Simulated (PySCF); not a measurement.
Gas-phase reaction: Ag2 + Cl2 ⇌ 2 AgCl

Method: PySCF energies (xtb for GFN2) plus ideal-gas RRHO corrections (1 bar). † marks an energy on the PBE0/def2-TZVP geometry and frequencies; other levels use their own. MP2 and CCSD(T) freeze the core. All species are closed-shell singlets. B3LYP is the form with VWN-RPA correlation. Ag: scalar-relativistic def2 core potential, no spin-orbit coupling. MP2 isn't extrapolated to the basis-set limit; its ΔH°(298 K) is -227.8 kJ in def2-SVP and -208.6 kJ in def2-TZVPP. CCSD(T) isn't extrapolated to the basis-set limit; its ΔH°(298 K) is -220.4 kJ in def2-SVP and -213.4 kJ in def2-TZVPP. The harmonic model lacks anharmonicity and excited electronic states, which grow with temperature; levels with a mode under 35 cm⁻¹ are left out.

| level | ΔE electronic, kJ | ΔH°(298 K), kJ | ΔS°(298 K), J/K | ΔG°(800 K), kJ |
|---|---|---|---|---|
| B3LYP/def2-TZVP† | -182 | -183 | 12 | -192 |
| CCSD(T)/def2-TZVPP† | -213 | -213 | 12 | -223 |
| GFN2-xTB | -76 | -76 | 11 | -85 |
| M06-2X/def2-TZVP† | -219 | -220 | 12 | -229 |
| MP2/def2-TZVPP† | -208 | -209 | 12 | -218 |
| PBE/def2-TZVP† | -163 | -164 | 12 | -174 |
| LDA/def2-TZVP† | -153 | -154 | 12 | -164 |
| ωB97M-V/def2-TZVP† | -228 | -228 | 12 | -238 |
| ωB97X-V/def2-TZVP† | -239 | -240 | 12 | -249 |
ΔH° is lowest at ωB97X-V/def2-TZVP† and highest at GFN2-xTB. No reference value is set beside these.
